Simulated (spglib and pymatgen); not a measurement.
## CdSeO3: a form to analyse

Space group P2₁/c (No. 14); a = 5.760 Å, b = 12.934 Å, c = 8.662 Å, α = 90.00°, β = 101.45°, γ = 90.00°

```csv
atom,site,symmetry,x,y,z
Cd,4e,1,0.3782,0.2551,0.3515
Cd,4e,1,0.8164,0.4230,0.1115
Se,4e,1,0.5832,0.0254,0.2325
Se,4e,1,0.9723,0.1685,0.0192
O,4e,1,0.0323,0.3500,0.3358
O,4e,1,0.2415,0.7373,0.0048
O,4e,1,0.1588,0.5190,0.1332
O,4e,1,0.5384,0.4045,0.2747
O,4e,1,0.4025,0.0783,0.3475
O,4e,1,0.2258,0.2380,0.0856
```

Task: List the strongest reflections for Cu Kα radiation (λ = 1.54184 Å).

Result: Simulated powder pattern, Cu Kα, λ = 1.54184 Å (kinematic, ideal powder, no thermal factors, no anomalous dispersion; the 30 strongest lines at most, above 1 %, up to 2θ = 90°):

```csv
2θ (°),I/Imax (%),hkl
12.47,19,(011)
17.24,12,(021)
21.93,30,(-1 2 1)
23.14,32,(031)
24.59,58,(-1 1 2)
25.09,24,(022)
26.00,78,(130)
26.86,29,(-1 3 1)
27.59,11,(040)
28.71,100,(102)
29.53,47,(032)
31.89,35,(140)
32.12,40,(-2 1 1)
32.47,29,(210)
32.61,22,(-1 4 1)
33.21,33,(-1 1 3)
36.31,12,(051)
37.27,25,(-2 2 2)
40.65,14,(151)
42.45,11,(043)
42.86,12,(-2 2 3)
44.78,28,(-1 2 4)
45.50,12,(241)
48.65,18,(-1 6 2)
50.51,11,(320)
50.82,17,(242)
52.32,12,(311)
53.45,13,(134)
60.79,15,(-2 5 4)
61.29,14,(064)
```

The structure is the DFT-relaxed one (GGA, GGA+U or r2SCAN) of Materials Project entry mp-559203. Worked out with spglib and pymatgen to 0.01 Å.
